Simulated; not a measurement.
Cartesian coordinates (Å):
SMILES: C/C(O)=C/C#N
```xyz
11

C     -1.5206    -0.2629     0.5876
C     -0.1676     0.1743     0.1633
O      0.0421     1.4758     0.3946
C      0.7497    -0.6351    -0.3904
C      2.0138    -0.1156    -0.7599
N      3.0144     0.3795    -1.0323
H     -1.6522    -0.0701     1.6529
H     -1.6715    -1.3208     0.3919
H     -2.2773     0.3146     0.0555
H      0.9301     1.7389     0.1105
H      0.5391    -1.6785    -0.5590
```
Charge 0, spin multiplicity 1.

Level of theory: frozen-core CCSD(T)/cc-pVTZ // CAM-B3LYP-D3(BJ)/def2-TZVP.

- HF energy = -283.78285 Ha
- MP2 correlation energy = -1.06337 Ha

### Question
Estimate the CCSD correlation energy, the (T) correction, the total energy and the T1 diagnostic.

### Answer

```json
{
  "CCSD correlation energy": "-1.08463 Ha",
  "(T) correction": "-0.05160 Ha",
  "CCSD(T) total energy": "-284.91909 Ha",
  "T1 diagnostic": "0.014"
}
```
